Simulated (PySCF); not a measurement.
Gas-phase reaction: H₂BNH₂ ⇌ BH + N + 3 H

Computed with PySCF and rigid-rotor harmonic-oscillator thermochemistry at 1 bar. † marks an energy on the PBE0/def2-TZVP geometry and frequencies; other levels use their own. 6-31G* has spherical d functions here. Open shells (unrestricted): N (multiplicity 4), H (multiplicity 2); the rest are closed-shell singlets. B3LYP is the form with VWN-RPA correlation. H₂BNH₂: computed as isolated molecules; such fragments, hydroxides, amides, oligomers or adducts are transient or little studied in the gas. The harmonic model lacks anharmonicity and excited electronic states, which grow with temperature; levels with a mode under 35 cm⁻¹ are left out.

ΔH° and ΔS° at 298 K: B3LYP/6-31G* 1661 kJ, 441 J/K; M06-2X/def2-TZVP† 1659 kJ, 441 J/K; PBE0/def2-TZVP 1665 kJ, 441 J/K; r2SCAN/def2-TZVP† 1672 kJ, 441 J/K; ωB97M-V/def2-TZVP† 1664 kJ, 441 J/K; ωB97X-V/def2-TZVP† 1667 kJ, 441 J/K.

Question: With the heat capacities included, give log10 K (1 bar) at 500, 600, 1000, 1600, 2000 K from B3LYP/6-31G*, M06-2X/def2-TZVP†, PBE0/def2-TZVP, r2SCAN/def2-TZVP†, ωB97M-V/def2-TZVP†, ωB97X-V/def2-TZVP†.

Answer: 
```json
[
 {"T (K)": "500", "B3LYP/6-31G*": "-150.1", "M06-2X/def2-TZVP†": "-149.9", "PBE0/def2-TZVP": "-150.6", "r2SCAN/def2-TZVP†": "-151.3", "ωB97M-V/def2-TZVP†": "-150.5", "ωB97X-V/def2-TZVP†": "-150.7"},
 {"T (K)": "600", "B3LYP/6-31G*": "-121.0", "M06-2X/def2-TZVP†": "-120.8", "PBE0/def2-TZVP": "-121.4", "r2SCAN/def2-TZVP†": "-122.0", "ωB97M-V/def2-TZVP†": "-121.3", "ωB97X-V/def2-TZVP†": "-121.5"},
 {"T (K)": "1000", "B3LYP/6-31G*": "-62.4", "M06-2X/def2-TZVP†": "-62.3", "PBE0/def2-TZVP": "-62.7", "r2SCAN/def2-TZVP†": "-63.0", "ωB97M-V/def2-TZVP†": "-62.6", "ωB97X-V/def2-TZVP†": "-62.7"},
 {"T (K)": "1600", "B3LYP/6-31G*": "-29.3", "M06-2X/def2-TZVP†": "-29.2", "PBE0/def2-TZVP": "-29.4", "r2SCAN/def2-TZVP†": "-29.7", "ωB97M-V/def2-TZVP†": "-29.4", "ωB97X-V/def2-TZVP†": "-29.5"},
 {"T (K)": "2000", "B3LYP/6-31G*": "-18.2", "M06-2X/def2-TZVP†": "-18.2", "PBE0/def2-TZVP": "-18.3", "r2SCAN/def2-TZVP†": "-18.5", "ωB97M-V/def2-TZVP†": "-18.3", "ωB97X-V/def2-TZVP†": "-18.4"}
]
```
